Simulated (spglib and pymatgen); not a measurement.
Space group I4/mmm (No. 139); a = b = 4.433 Å, c = 10.104 Å, α = β = γ = 90.00°

```json
[
 {"atom": "Sr", "site": "2a", "symmetry": "4/mmm", "x": "0.0000", "y": "0.0000", "z": "0.0000"},
 {"atom": "Si", "site": "4e", "symmetry": "4mm", "x": "0.0000", "y": "0.0000", "z": "0.3824"},
 {"atom": "Au", "site": "4d", "symmetry": "-4m2", "x": "0.0000", "y": "0.5000", "z": "0.2500"}
]
```

### Question
Generate every atomic position in the conventional cell.

### Answer
10 atoms, in fractional coordinates:

```
atom       x       y       z
----  ------  ------  ------
Sr    0.0000  0.0000  0.0000
Sr    0.5000  0.5000  0.5000
Si    0.0000  0.0000  0.3824
Si    0.0000  0.0000  0.6176
Si    0.5000  0.5000  0.1176
Si    0.5000  0.5000  0.8824
Au    0.0000  0.5000  0.2500
Au    0.0000  0.5000  0.7500
Au    0.5000  0.0000  0.2500
Au    0.5000  0.0000  0.7500
```

The structure is the DFT-relaxed one (GGA, GGA+U or r2SCAN) of Materials Project entry mp-7365. By spglib and pymatgen, symprec 0.01 Å.
